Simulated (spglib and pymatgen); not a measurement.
```cif
data_Cl24Gd4Li4Rb8
_chemical_formula_sum 'Rb8 Li4 Gd4 Cl24'
_space_group_name_H-M_alt 'Fm-3m'
_space_group_IT_number 225
_space_group_name_Hall '-F 4 2 3'
_cell_length_a 10.52741
_cell_length_b 10.52741
_cell_length_c 10.52741
_cell_angle_alpha 90.000
_cell_angle_beta 90.000
_cell_angle_gamma 90.000
loop_
_atom_site_label
_atom_site_type_symbol
_atom_site_symmetry_multiplicity
_atom_site_Wyckoff_symbol
_atom_site_fract_x
_atom_site_fract_y
_atom_site_fract_z
_atom_site_occupancy
Rb1 Rb 8 c 0.25000 0.25000 0.25000 1
Li1 Li 4 b 0.50000 0.50000 0.50000 1
Gd1 Gd 4 a 0.00000 0.00000 0.00000 1
Cl1 Cl 24 e 0.00000 0.00000 0.25314 1
```

Question: Decompose the zone-centre vibrations into irreducible representations and say which are IR or Raman active.

Answer: Point group m-3m, 10 atoms in the primitive cell, 30 modes. Γ = A1g + Eg + T1g + 2T2g + 5T1u + T2u. Acoustic: T1u. IR active: 4T1u. Raman active: A1g + Eg + 2T2g. Silent: T1g + T2u. (Labels as in phonopy's character tables, standard setting.)

Question: State what symmetry allows for the dielectric, piezoelectric and elastic tensors.

Answer: 
```
Item                                                                                   Result
------------------------  -------------------------------------------------------------------
Point group                                                                              m-3m
Centre of inversion                                                                       yes
Chiral (Sohncke) group                                                                     no
Spontaneous polarisation                                                            forbidden
Dielectric tensor                                       1 independent; non-zero ε11, ε22, ε33
Piezoelectric tensor                                                                 all zero
Elastic tensor            3 independent; non-zero C11, C12, C13, C22, C23, C33, C44, C55, C66
```

(Cartesian frame: a along x, b in the xy plane; Voigt indices.)

The structure is the DFT-relaxed one (GGA, GGA+U or r2SCAN) of Materials Project entry mp-1113979. (spglib and pymatgen; tolerance 0.01 Å.)
